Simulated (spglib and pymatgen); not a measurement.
## Sr(YSe2)2: a form to analyse

The cell below is in an arbitrary setting: basis, origin, orientation and order of atoms are not standard.

```cif
data_Se16Sr4Y8
_chemical_formula_sum 'Se16 Sr4 Y8'
_space_group_name_H-M_alt 'P 1'
_space_group_IT_number 1
_cell_length_a 13.29374
_cell_length_b 20.00978
_cell_length_c 4.14021
_cell_angle_alpha 78.059
_cell_angle_beta 71.854
_cell_angle_gamma 48.367
loop_
_space_group_symop_operation_xyz
  'x, y, z'
loop_
_atom_site_label
_atom_site_type_symbol
_atom_site_fract_x
_atom_site_fract_y
_atom_site_fract_z
_atom_site_occupancy
Se1 Se 0.84869 0.49882 0.38219 1
Se2 Se 0.87516 0.31420 0.04034 1
Se3 Se 0.81387 0.70188 0.71395 1
Se4 Se 0.52973 0.56122 0.13875 1
Se5 Se 0.15759 0.85816 0.21395 1
Se6 Se 0.93490 0.81420 0.98060 1
Se7 Se 0.35739 0.95338 0.91893 1
Se8 Se 0.59213 0.99882 0.63875 1
Se9 Se 0.02103 0.10666 0.60201 1
Se10 Se 0.50326 0.74584 0.48060 1
Se11 Se 0.22083 0.20188 0.30699 1
Se12 Se 0.20411 0.60666 0.41893 1
Se13 Se 0.17431 0.45338 0.10201 1
Se14 Se 0.44352 0.24584 0.54034 1
Se15 Se 0.78629 0.06122 0.88219 1
Se16 Se 0.56455 0.35816 0.80699 1
Sr1 Sr 0.76364 0.19531 0.27075 1
Sr2 Sr 0.28420 0.69531 0.75019 1
Sr3 Sr 0.61478 0.86473 0.25019 1
Sr4 Sr 0.09422 0.36473 0.77075 1
Y1 Y 0.67618 0.62787 0.92565 1
Y2 Y 0.13873 0.14128 0.94969 1
Y3 Y 0.70224 0.43217 0.59529 1
Y4 Y 0.01717 0.64128 0.07125 1
Y5 Y 0.87188 0.93217 0.42565 1
Y6 Y 0.50654 0.12787 0.09529 1
Y7 Y 0.23969 0.91876 0.57125 1
Y8 Y 0.36125 0.41876 0.44969 1
```

### Question
What is the symmetry of this crystal? Give space group, standard cell and sites.

### Answer
Orthorhombic, point group mmm, Pearson symbol oP28; the primitive cell holds 28 atoms. Sites, in one of the equivalent choices of origin:

Space group Pnma (No. 62); a = 12.633 Å, b = 4.140 Å, c = 14.956 Å, α = 90.00°, β = 90.00°, γ = 90.00°

```csv
atom,site,symmetry,x,y,z
Sr,4c,.m.,0.2603,0.2500,0.1653
Y,4c,.m.,0.4392,0.2500,0.3887
Y,4c,.m.,0.0848,0.7500,0.4022
Se,4c,.m.,0.2035,0.2500,0.8281
Se,4c,.m.,0.1283,0.2500,0.5312
Se,4c,.m.,0.0299,0.2500,0.2842
Se,4c,.m.,0.0915,0.7500,0.0766
```

Structure: Materials Project mp-1193100, relaxed with DFT. (spglib and pymatgen; tolerance 0.01 Å.)
